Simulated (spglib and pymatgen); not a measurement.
# Ce(CoP)2 structure problem

```
Ce(CoP)2
1.0
   -1.95582     1.95582     4.69948
    1.95582    -1.95582     4.69948
    1.95582     1.95582    -4.69948
Ce Co P
1 2 2
Direct
  0.00000   0.00000   0.00000
  0.75000   0.25000   0.50000
  0.25000   0.75000   0.50000
  0.63120   0.63120   0.00000
  0.36880   0.36880   0.00000
```

Question: Give the reciprocal lattice vectors (with 2π) and the volume of the Brillouin zone.

Answer: rows in 1/Å:
```
0.0000  1.6063  0.6685
1.6063  0.0000  0.6685
1.6063  1.6063  0.0000
```

Zone volume 3.450 Å⁻³.

Question: How many irreducible k-points remain of a Γ-centred 12×12×12 mesh, with time reversal?

Answer: 163 of 1728.

Coordinates from mp-5820 of the Materials Project (computed, not measured). Analysis: spglib and pymatgen, 0.01 Å.
